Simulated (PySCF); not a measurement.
BrHMgS. Atoms are numbered in the order given.

```xyz
4

Mg     0.0154     0.6689     0.0000
Br    -0.0034    -1.6663     0.0000
S      0.0751     2.9527     0.0000
H     -1.2676     3.0524     0.0000
```

Coordinates come from a B3LYP-D3(BJ)/def2-TZVP optimisation. Other conformers were not sampled.

Calculation: CAM-B3LYP/def2-TZVPD run with PySCF.

Mulliken values depend strongly on the basis, most of all with diffuse functions as here. Atomic charges (e):

```json
[
 {"atom": "Mg1", "meta-Löwdin": "1.42", "IAO": "1.50", "Mulliken": "0.66"},
 {"atom": "Br2", "meta-Löwdin": "-0.74", "IAO": "-0.78", "Mulliken": "-0.34"},
 {"atom": "S3", "meta-Löwdin": "-0.76", "IAO": "-0.81", "Mulliken": "-0.47"},
 {"atom": "H4", "meta-Löwdin": "0.09", "IAO": "0.09", "Mulliken": "0.15"}
]
```
